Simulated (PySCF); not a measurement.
Gas-phase reaction: W2O6 + 4 NF3 ⇌ 2 WF6 + 2 N2 + 2 O3

Computed with PySCF (xtb for GFN2) and rigid-rotor harmonic-oscillator thermochemistry at 1 bar. † marks an energy on the PBE0/def2-TZVP geometry and frequencies; other levels use their own. CCSD(T) freezes the core. All species are closed-shell singlets. W: scalar-relativistic def2 core potential, no spin-orbit coupling. W2O6: computed as isolated molecules; such fragments, hydroxides, amides, oligomers or adducts are transient or little studied in the gas. CCSD(T) isn't extrapolated to the basis-set limit. The harmonic model lacks anharmonicity and excited electronic states, which grow with temperature; levels with a mode under 35 cm⁻¹ are left out. Strong static correlation: O3. Soft modes under 120 cm⁻¹ make the harmonic entropy rough for W2O6. Warning, large T1 diagnostic: O3, W2O6, WF6 (CCSD(T)/def2-SVP†).

ΔH° and ΔS° at 298 K: CCSD(T)/def2-SVP† -1561 kJ, 127 J/K; GFN2-xTB -2161 kJ, 130 J/K; M06-2X/def2-TZVP† -1352 kJ, 127 J/K; PBE/def2-SVP -1466 kJ, 122 J/K; PBE/def2-TZVP† -1384 kJ, 127 J/K.

### Question
With the heat capacities included, give log10 K (1 bar) at 600, 800, 1400, 1800, 2500 K from CCSD(T)/def2-SVP†, GFN2-xTB, M06-2X/def2-TZVP†, PBE/def2-SVP, PBE/def2-TZVP†.

### Answer
```csv
T (K),CCSD(T)/def2-SVP†,GFN2-xTB,M06-2X/def2-TZVP†,PBE/def2-SVP,PBE/def2-TZVP†
600,142.8,195.1,124.6,134.2,127.3
800,108.9,148.1,95.2,102.3,97.3
1400,65.3,87.6,57.5,61.2,58.7
1800,52.3,69.6,46.2,49.0,47.2
2500,39.5,52.0,35.2,37.0,35.8
```
